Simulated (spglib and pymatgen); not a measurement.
## Rb3TiF6 in I4/mmm

Space group I4/mmm (No. 139); a = b = 6.5098 Å, c = 9.0559 Å, α = β = γ = 90.00°

```json
[
 {"atom": "Rb", "site": "4d", "symmetry": "-4m2", "x": "0.0000", "y": "0.5000", "z": "0.2500"},
 {"atom": "Rb", "site": "2b", "symmetry": "4/mmm", "x": "0.0000", "y": "0.0000", "z": "0.5000"},
 {"atom": "Ti", "site": "2a", "symmetry": "4/mmm", "x": "0.0000", "y": "0.0000", "z": "0.0000"},
 {"atom": "F", "site": "8h", "symmetry": "m.2m", "x": "0.2172", "y": "0.2172", "z": "0.0000"},
 {"atom": "F", "site": "4e", "symmetry": "4mm", "x": "0.0000", "y": "0.0000", "z": "0.2127"}
]
```

Task: Expand the sites to the full conventional cell.

Result: 20 atoms, in fractional coordinates:

```
atom       x       y       z
----  ------  ------  ------
Rb    0.0000  0.5000  0.2500
Rb    0.0000  0.5000  0.7500
Rb    0.5000  0.0000  0.2500
Rb    0.5000  0.0000  0.7500
Rb    0.0000  0.0000  0.5000
Rb    0.5000  0.5000  0.0000
Ti    0.0000  0.0000  0.0000
Ti    0.5000  0.5000  0.5000
F     0.2172  0.2172  0.0000
F     0.2172  0.7828  0.0000
F     0.2828  0.2828  0.5000
F     0.2828  0.7172  0.5000
F     0.7172  0.2828  0.5000
F     0.7172  0.7172  0.5000
F     0.7828  0.2172  0.0000
F     0.7828  0.7828  0.0000
F     0.0000  0.0000  0.2127
F     0.0000  0.0000  0.7873
F     0.5000  0.5000  0.2873
F     0.5000  0.5000  0.7127
```

Coordinates from mp-1113820 of the Materials Project (computed, not measured). Analysis: spglib and pymatgen, 0.01 Å.
